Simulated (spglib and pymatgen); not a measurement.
This cell was written in a non-standard basis with a shifted origin.

```cif
data_Ag4S16Ta4Tl8
_chemical_formula_sum 'Ag4 S16 Ta4 Tl8'
_space_group_name_H-M_alt 'P 1'
_space_group_IT_number 1
_cell_length_a 19.08784
_cell_length_b 13.00487
_cell_length_c 13.37303
_cell_angle_alpha 111.800
_cell_angle_beta 59.219
_cell_angle_gamma 160.305
loop_
_space_group_symop_operation_xyz
  'x, y, z'
loop_
_atom_site_label
_atom_site_type_symbol
_atom_site_fract_x
_atom_site_fract_y
_atom_site_fract_z
_atom_site_occupancy
Ag1 Ag 0.80620 0.90151 0.01643 1
Ag2 Ag 0.28200 0.87731 0.54063 1
Ag3 Ag 0.96000 0.47931 0.04063 1
Ag4 Ag 0.48420 0.50351 0.51643 1
S1 S 0.30200 0.89471 0.33893 1
S2 S 0.09690 0.37011 0.09933 1
S3 S 0.46420 0.48611 0.71813 1
S4 S 0.34340 0.86531 0.83893 1
S5 S 0.99790 0.16101 0.79383 1
S6 S 0.66930 0.01071 0.95773 1
S7 S 0.76830 0.21981 0.26323 1
S8 S 0.02770 0.86911 0.59933 1
S9 S 0.73850 0.51171 0.45773 1
S10 S 0.73770 0.68921 0.29383 1
S11 S 0.42280 0.51551 0.21813 1
S12 S 0.77850 0.65071 0.94713 1
S13 S 0.98770 0.73011 0.10993 1
S14 S 0.65050 0.89291 0.44713 1
S15 S 0.02850 0.69161 0.76323 1
S16 S 0.11570 0.48791 0.60993 1
Ta1 Ta 0.08100 0.93481 0.75423 1
Ta2 Ta 0.03240 0.38621 0.80283 1
Ta3 Ta 0.73380 0.99461 0.25423 1
Ta4 Ta 0.68520 0.44601 0.30283 1
Tl1 Tl 0.55060 0.86051 0.75763 1
Tl2 Tl 0.72790 0.26071 0.52323 1
Tl3 Tl 0.50880 0.31871 0.79943 1
Tl4 Tl 0.25740 0.06211 0.25763 1
Tl5 Tl 0.21730 0.25011 0.03383 1
Tl6 Tl 0.03830 0.12011 0.53383 1
Tl7 Tl 0.54890 0.13071 0.02323 1
Tl8 Tl 0.21560 0.52031 0.29943 1
```

Problem. Find the space group, the conventional cell and the occupied Wyckoff positions.

Solution. Monoclinic, point group 2/m, Pearson symbol mP32; the primitive cell holds 32 atoms. Sites, in one of the equivalent choices of origin:

Space group P2₁/c (No. 14); a = 8.1268 Å, b = 10.6204 Å, c = 13.0049 Å, α = γ = 90.00°, β = 127.67°

```csv
atom,site,symmetry,x,y,z
Ta,4e,1,0.0764,0.2743,0.4535
Tl,4e,1,0.3966,0.7291,0.0026
Tl,4e,1,0.3395,0.4947,0.2255
Ag,4e,1,0.0890,0.0121,0.2120
S,4e,1,0.1199,0.2347,0.1442
S,4e,1,0.1860,0.0814,0.4351
S,4e,1,0.2707,0.8104,0.2146
S,4e,1,0.2846,0.4292,0.4659
```

The structure is the DFT-relaxed one (GGA, GGA+U or r2SCAN) of Materials Project entry mp-558241. Worked out with spglib and pymatgen to 0.01 Å.
